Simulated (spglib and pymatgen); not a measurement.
Simulated powder pattern, Co Kα, λ = 1.79026 Å (kinematic, ideal powder, no thermal factors, no anomalous dispersion; the 14 strongest lines at most, above 1 %, up to 2θ = 90°):

| 2θ (°) | I/Imax (%) |
|---|---|
| 14.56 | 18 |
| 29.36 | 13 |
| 38.49 | 21 |
| 39.23 | 17 |
| 41.36 | 6.9 |
| 44.68 | 20 |
| 44.73 | 100 |
| 60.41 | 16 |
| 67.08 | 5.3 |
| 69.63 | 19 |
| 77.31 | 4.9 |
| 82.38 | 16 |
| 86.61 | 18 |
| 86.65 | 15 |

Question: To which candidate does the pattern belong?
(A) Ti3InN, Pm-3m (No. 221), a = b = c = 4.1879 Å, α = β = γ = 90.00°
(B) Ti2InC, P6₃/mmc (No. 194), a = b = 3.1356 Å, c = 14.1305 Å, α = β = 90.00°, γ = 120.00°
(C) Ti3AlC, Pm-3m (No. 221), a = b = c = 4.1699 Å, α = β = γ = 90.00°
(D) Ti5InS8, C2/m (No. 12), a = 17.7576 Å, b = 3.4314 Å, c = 8.9135 Å, α = γ = 90.00°, β = 104.46°

Answer: B, Ti2InC, P6₃/mmc (No. 194), a = b = 3.1356 Å, c = 14.1305 Å, α = β = 90.00°, γ = 120.00°

Other candidates: Ti3InN, DFT-relaxed, Materials Project mp-21233; Ti3AlC, DFT-relaxed, Materials Project mp-3271; Ti5InS8, DFT-relaxed, Materials Project mp-1094043.

Structure: Materials Project mp-20315, relaxed with DFT. Worked out with spglib and pymatgen to 0.01 Å.
